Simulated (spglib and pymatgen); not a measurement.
Here is the system:

```
Ir3W
1.0
    5.51517     0.00000     0.00000
   -2.75758     4.77628     0.00000
    0.00000     0.00000     4.40917
Ir W
6 2
Direct
  0.66756   0.83378   0.75000
  0.33244   0.16622   0.25000
  0.83378   0.66756   0.25000
  0.16622   0.33244   0.75000
  0.16622   0.83378   0.75000
  0.83378   0.16622   0.25000
  0.66667   0.33333   0.75000
  0.33333   0.66667   0.25000
```

Task: Find the space group, the conventional cell and the occupied Wyckoff positions.

Result: Hexagonal, point group 6/mmm, Pearson symbol hP8; the primitive cell holds 8 atoms. Sites, in one of the equivalent choices of origin:

Space group P6₃/mmc (No. 194); a = 5.515 Å, b = 5.515 Å, c = 4.409 Å, α = 90.00°, β = 90.00°, γ = 120.00°

```json
[
 {"atom": "Ir", "site": "6h", "symmetry": "mm2", "x": "0.3324", "y": "0.1662", "z": "0.2500"},
 {"atom": "W", "site": "2c", "symmetry": "-6m2", "x": "0.3333", "y": "0.6667", "z": "0.2500"}
]
```

Structure: Materials Project mp-30745, relaxed with DFT. Worked out with spglib and pymatgen to 0.01 Å.
